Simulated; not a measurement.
Species: AlF2 (charge -1, singlet). 
Geometry from a B3LYP-D3(BJ)/def2-TZVP optimisation:
```
Al
F 1 1.7400
F 1 1.7400 2 101.04
```
Charge -1, spin multiplicity 1.

Basis-set convergence of Hartree-Fock and MP2 correlation energies (hartree) with the program. Correlated levels leave the core frozen unless marked. No spin-orbit coupling. No relativistic terms.

The Hartree-Fock reference is unstable (checked in the largest basis), which strains HF and MP2. 

```tsv
basis	functions	E(HF)	E(corr, MP2)
aug-cc-pV(D+d)Z	78	-440.98907	-0.48868
aug-cc-pV(T+d)Z	147	-441.04668	-0.60954
aug-cc-pV(Q+d)Z	249	-441.06475	-0.65538
```

Extrapolating the two largest sets (X = 3 and 4) as X^-3: E(corr) = (64·(-0.65538) - 27·(-0.60954))/37 = -0.6888 Eh, an estimate of the basis-set limit. The largest set recovers 95.1 % of it, the smallest 70.9 %.
